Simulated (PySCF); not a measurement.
Gas-phase reaction: 2 B(OH)₃ + 2 HBO₂ → 4 BH₂ + 5 O₂

Computed with PySCF and rigid-rotor harmonic-oscillator thermochemistry at 1 bar. S°(298 K) at PBE0/def2-TZVP differs from the NASA 1993 table for BH₂ (+14 J/mol/K); whether the harmonic model or the table's entry is off was not settled. † marks an energy on the PBE0/def2-TZVP geometry and frequencies. MP2 and CCSD(T) freeze the core. Open shells (unrestricted): BH₂ (multiplicity 2), O₂ (multiplicity 3); the rest are closed-shell singlets. MP2 isn't extrapolated to the basis-set limit; its ΔH°(298 K) is 4355.8 kJ in def2-SVP and 4460.9 kJ in def2-TZVPP. CCSD(T) isn't extrapolated to the basis-set limit; its ΔH°(298 K) is 4229.4 kJ in def2-SVP and 4300.1 kJ in def2-TZVPP. The harmonic model lacks anharmonicity and excited electronic states, which grow with temperature; levels with a mode under 35 cm⁻¹ are left out. Internal rotation in B(OH)₃ is treated as a harmonic vibration of one conformer, which makes the entropy rough.

ΔH° and ΔS° at 298 K: CCSD(T)/def2-SVP† 4229 kJ, 775 J/K; MP2/def2-TZVPP† 4461 kJ, 775 J/K; PBE0/def2-SVP† 4201 kJ, 775 J/K; r2SCAN/def2-TZVP† 4115 kJ, 775 J/K; LDA/def2-TZVP† 4591 kJ, 775 J/K; ωB97M-V/def2-TZVP† 4321 kJ, 775 J/K.

Question: With the heat capacities included, give log10 K (1 bar) at 500, 600, 800, 1200, 1800 K from CCSD(T)/def2-SVP†, MP2/def2-TZVPP†, PBE0/def2-SVP†, r2SCAN/def2-TZVP†, LDA/def2-TZVP†, ωB97M-V/def2-TZVP†.

Answer: 
```
T (K)  CCSD(T)/def2-SVP†  MP2/def2-TZVPP†  PBE0/def2-SVP†  r2SCAN/def2-TZVP†  LDA/def2-TZVP†  ωB97M-V/def2-TZVP†
-----  -----------------  ---------------  --------------  -----------------  --------------  ------------------
500               -401.2           -425.4          -398.2             -389.2          -439.0              -410.8
600               -327.5           -347.7          -325.0             -317.5          -359.0              -335.5
800               -235.4           -250.5          -233.6             -227.9          -259.0              -241.4
1200              -143.5           -153.6          -142.3             -138.5          -159.2              -147.5
1800               -82.5            -89.2           -81.6              -79.1           -92.9               -85.1
```
